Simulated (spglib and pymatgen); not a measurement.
Space group Pbca (No. 61); a = 6.223 Å, b = 7.734 Å, c = 8.140 Å, α = 90.00°, β = 90.00°, γ = 90.00°

```csv
atom,site,symmetry,x,y,z
Zn,8c,1,0.4608,0.3962,0.3735
Sb,8c,1,0.1409,0.0841,0.1088
```

**Question.** List all atoms of the conventional cell.

**Answer.** 16 atoms, in fractional coordinates:

| atom | x | y | z |
|---|---|---|---|
| Zn | 0.0392 | 0.6038 | 0.8735 |
| Zn | 0.0392 | 0.8962 | 0.3735 |
| Zn | 0.4608 | 0.1038 | 0.8735 |
| Zn | 0.4608 | 0.3962 | 0.3735 |
| Zn | 0.5392 | 0.6038 | 0.6265 |
| Zn | 0.5392 | 0.8962 | 0.1265 |
| Zn | 0.9608 | 0.1038 | 0.6265 |
| Zn | 0.9608 | 0.3962 | 0.1265 |
| Sb | 0.1409 | 0.0841 | 0.1088 |
| Sb | 0.1409 | 0.4159 | 0.6088 |
| Sb | 0.3591 | 0.5841 | 0.1088 |
| Sb | 0.3591 | 0.9159 | 0.6088 |
| Sb | 0.6409 | 0.0841 | 0.3912 |
| Sb | 0.6409 | 0.4159 | 0.8912 |
| Sb | 0.8591 | 0.5841 | 0.3912 |
| Sb | 0.8591 | 0.9159 | 0.8912 |

Structure: Materials Project mp-753, relaxed with DFT. Worked out with spglib and pymatgen to 0.01 Å.
